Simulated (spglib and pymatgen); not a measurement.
# Li2FeBr4: a form to analyse

An unreduced description of a crystal follows.

```cif
data_Br4FeLi2
_chemical_formula_sum 'Br4 Fe1 Li2'
_space_group_name_H-M_alt 'P 1'
_space_group_IT_number 1
_cell_length_a 7.88822
_cell_length_b 7.76641
_cell_length_c 11.64402
_cell_angle_alpha 146.072
_cell_angle_beta 90.000
_cell_angle_gamma 59.480
loop_
_space_group_symop_operation_xyz
  'x, y, z'
loop_
_atom_site_label
_atom_site_type_symbol
_atom_site_fract_x
_atom_site_fract_y
_atom_site_fract_z
_atom_site_occupancy
Br1 Br 0.71246 0.09075 0.01940 1
Br2 Br 0.24558 0.09075 0.01940 1
Br3 Br 0.73898 0.57083 0.99948 1
Br4 Br 0.21906 0.61067 0.03932 1
Fe1 Fe 0.97902 0.09075 0.51940 1
Li1 Li 0.47902 0.59075 0.51940 1
Li2 Li 0.97902 0.59075 0.51940 1
```

Problem. What is the symmetry of this crystal? Give space group, standard cell and sites.

Solution. Orthorhombic, point group mmm, Pearson symbol oS14; the primitive cell holds 7 atoms. Sites, in one of the equivalent choices of origin:

Space group Cmmm (No. 65); a = 7.8882 Å, b = 11.0044 Å, c = 3.8062 Å, α = 90.00°, β = 90.00°, γ = 90.00°

```json
[
 {"atom": "Li", "site": "4f", "symmetry": "..2/m", "x": "0.2500", "y": "0.2500", "z": "0.5000"},
 {"atom": "Fe", "site": "2a", "symmetry": "mmm", "x": "0.0000", "y": "0.0000", "z": "0.0000"},
 {"atom": "Br", "site": "4h", "symmetry": "2mm", "x": "0.2666", "y": "0.5000", "z": "0.5000"},
 {"atom": "Br", "site": "4i", "symmetry": "m2m", "x": "0.0000", "y": "0.2400", "z": "0.0000"}
]
```

The structure is the DFT-relaxed one (GGA, GGA+U or r2SCAN) of Materials Project entry mp-22967. By spglib and pymatgen, symprec 0.01 Å.
